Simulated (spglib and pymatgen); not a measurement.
**Ti2O3: one structure**

```cif
data_O12Ti8
_chemical_formula_sum 'Ti8 O12'
_space_group_name_H-M_alt 'Pnma'
_space_group_IT_number 62
_space_group_name_Hall '-P 2ac 2n'
_cell_length_a 7.82893
_cell_length_b 2.83805
_cell_length_c 8.14507
_cell_angle_alpha 90.000
_cell_angle_beta 90.000
_cell_angle_gamma 90.000
loop_
_atom_site_label
_atom_site_type_symbol
_atom_site_symmetry_multiplicity
_atom_site_Wyckoff_symbol
_atom_site_fract_x
_atom_site_fract_y
_atom_site_fract_z
_atom_site_occupancy
Ti1 Ti 4 c 0.03069 0.25000 0.68407 1
Ti2 Ti 4 c 0.19645 0.25000 0.01908 1
O1 O 4 c 0.44219 0.25000 0.37548 1
O2 O 4 c 0.12118 0.25000 0.44717 1
O3 O 4 c 0.20695 0.75000 0.19047 1
```

Question: Compute the powder pattern for neutron radiation (λ = 1.5401 Å).

Answer: Simulated powder pattern, neutron, λ = 1.5401 Å (kinematic, ideal powder, no thermal factors, coherent scattering alone; the 30 strongest lines at most, above 1 %, up to 2θ = 90°):

```csv
2θ (°),d (Å),I/Imax (%),hkl
31.67,2.822,44,(202)
34.94,2.565,67,(103)
35.36,2.536,100,(111)
36.10,2.485,29,(301)
39.16,2.298,7.9,(210)
40.76,2.211,89,(211)
41.03,2.197,48,(302)
45.26,2.001,19,(212)
46.00,1.971,32,(104)
46.22,1.962,25,(013)
47.74,1.903,10,(401)+(113)
51.76,1.764,7.7,(402)
52.62,1.737,20,(312)
65.73,1.419,9.4,(020)
67.26,1.390,10,(115)
74.80,1.268,21,(222)
75.10,1.264,25,(414)
76.60,1.242,34,(315)
76.66,1.242,38,(123)
77.35,1.232,18,(321)
79.06,1.210,47,(116)
80.48,1.192,35,(322)
81.01,1.186,66,(610)
81.81,1.176,21,(603)
82.43,1.169,12,(216)
83.93,1.152,27,(124)
84.48,1.146,12,(415)
85.21,1.138,9.1,(421)
85.24,1.137,27,(514)
87.33,1.115,10,(207)
```

Structure: Materials Project mp-1188323, relaxed with DFT. Analysis: spglib and pymatgen, 0.01 Å.
